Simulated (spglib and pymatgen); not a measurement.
**Ca4Al6O13 in I-43m**

Space group I-43m (No. 217); a = b = c = 8.8041 Å, α = β = γ = 90.00°

| atom | site | symmetry | x | y | z |
|---|---|---|---|---|---|
| Ca | 8c | .3m | 0.1541 | 0.1541 | 0.1541 |
| Al | 12d | -4.. | 0.0000 | 0.2500 | 0.5000 |
| O | 2a | -43m | 0.0000 | 0.0000 | 0.0000 |
| O | 24g | ..m | 0.1399 | 0.1399 | 0.4109 |

Problem. How many optical modes are there at Γ, of which symmetry, and which show in IR and Raman spectra?

Solution. Point group -43m, 23 atoms in the primitive cell, 69 modes. Γ = 3A1 + 2A2 + 5E + 7T1 + 11T2. Acoustic: T2. IR active: 10T2. Raman active: 3A1 + 5E + 10T2. Silent: 2A2 + 7T1. (Labels as in phonopy's character tables, standard setting.)

Coordinates from mp-7531 of the Materials Project (computed, not measured). By spglib and pymatgen, symprec 0.01 Å.
